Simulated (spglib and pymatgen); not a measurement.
Ho4MgRh: a form to analyse

```yaml
crystal:
  lattice:
    - [0.00000, 6.80483, 6.80483]
    - [6.80483, 0.00000, 6.80483]
    - [6.80483, 6.80483, 0.00000]
  atoms:
    - { symbol: Ho, position: [0.56269, 0.93731, 0.93731] }
    - { symbol: Ho, position: [0.56269, 0.56269, 0.93731] }
    - { symbol: Ho, position: [0.93731, 0.56269, 0.56269] }
    - { symbol: Ho, position: [0.93731, 0.93731, 0.56269] }
    - { symbol: Ho, position: [0.93731, 0.56269, 0.93731] }
    - { symbol: Ho, position: [0.56269, 0.93731, 0.56269] }
    - { symbol: Ho, position: [0.18552, 0.81448, 0.81448] }
    - { symbol: Ho, position: [0.18552, 0.18552, 0.81448] }
    - { symbol: Ho, position: [0.81448, 0.18552, 0.18552] }
    - { symbol: Ho, position: [0.81448, 0.81448, 0.18552] }
    - { symbol: Ho, position: [0.81448, 0.18552, 0.81448] }
    - { symbol: Ho, position: [0.18552, 0.81448, 0.18552] }
    - { symbol: Ho, position: [0.40366, 0.78902, 0.40366] }
    - { symbol: Ho, position: [0.40366, 0.40366, 0.78902] }
    - { symbol: Ho, position: [0.40366, 0.40366, 0.40366] }
    - { symbol: Ho, position: [0.78902, 0.40366, 0.40366] }
    - { symbol: Mg, position: [0.17077, 0.48769, 0.17077] }
    - { symbol: Mg, position: [0.17077, 0.17077, 0.48769] }
    - { symbol: Mg, position: [0.17077, 0.17077, 0.17077] }
    - { symbol: Mg, position: [0.48769, 0.17077, 0.17077] }
    - { symbol: Rh, position: [0.60828, 0.17516, 0.60828] }
    - { symbol: Rh, position: [0.60828, 0.60828, 0.17516] }
    - { symbol: Rh, position: [0.60828, 0.60828, 0.60828] }
    - { symbol: Rh, position: [0.17516, 0.60828, 0.60828] }
```

Task: Write the same structure as an XYZ file.

Result: 
```xyz
24
Lattice="0.0000 6.8048 6.8048 6.8048 0.0000 6.8048 6.8048 6.8048 0.0000" Properties=species:S:1:pos:R:3 pbc="T T T"
Ho    12.7565    10.2072    10.2072
Ho    10.2072    10.2072     7.6580
Ho     7.6580    10.2072    10.2072
Ho    10.2072    10.2072    12.7565
Ho    10.2072    12.7565    10.2072
Ho    10.2072     7.6580    10.2072
Ho    11.0848     6.8048     6.8048
Ho     6.8048     6.8048     2.5249
Ho     2.5249     6.8048     6.8048
Ho     6.8048     6.8048    11.0848
Ho     6.8048    11.0848     6.8048
Ho     6.8048     2.5249     6.8048
Ho     8.1160     5.4937     8.1160
Ho     8.1160     8.1160     5.4937
Ho     5.4937     5.4937     5.4937
Ho     5.4937     8.1160     8.1160
Mg     4.4807     2.3241     4.4807
Mg     4.4807     4.4807     2.3241
Mg     2.3241     2.3241     2.3241
Mg     2.3241     4.4807     4.4807
Rh     5.3312     8.2785     5.3312
Rh     5.3312     5.3312     8.2785
Rh     8.2785     8.2785     8.2785
Rh     8.2785     5.3312     5.3312
```

The structure is the DFT-relaxed one (GGA, GGA+U or r2SCAN) of Materials Project entry mp-1212304. Analysis: spglib and pymatgen, 0.01 Å.
